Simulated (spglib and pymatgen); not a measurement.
GdB2Ru3: one structure

```yaml
crystal:
  lattice:
    - [5.49881, 0.00000, 0.00000]
    - [-2.74940, 4.76211, 0.00000]
    - [0.00000, 0.00000, 3.02440]
  atoms:
    - { symbol: Gd, position: [0.00000, 0.00000, 0.00000] }
    - { symbol: B, position: [0.33333, 0.66667, 0.00000] }
    - { symbol: B, position: [0.66667, 0.33333, 0.00000] }
    - { symbol: Ru, position: [0.50000, 0.00000, 0.50000] }
    - { symbol: Ru, position: [0.50000, 0.50000, 0.50000] }
    - { symbol: Ru, position: [0.00000, 0.50000, 0.50000] }
```

**Question.** Convert this structure to an XYZ file.

**Answer.** 
```xyz
6
Lattice="5.4988 0.0000 0.0000 -2.7494 4.7621 0.0000 0.0000 0.0000 3.0244" Properties=species:S:1:pos:R:3 pbc="T T T"
Gd     0.0000     0.0000     0.0000
B      0.0000     3.1747     0.0000
B      2.7494     1.5874     0.0000
Ru     2.7494     0.0000     1.5122
Ru     1.3747     2.3811     1.5122
Ru    -1.3747     2.3811     1.5122
```

Structure: Materials Project mp-22335, relaxed with DFT. Analysis: spglib and pymatgen, 0.01 Å.
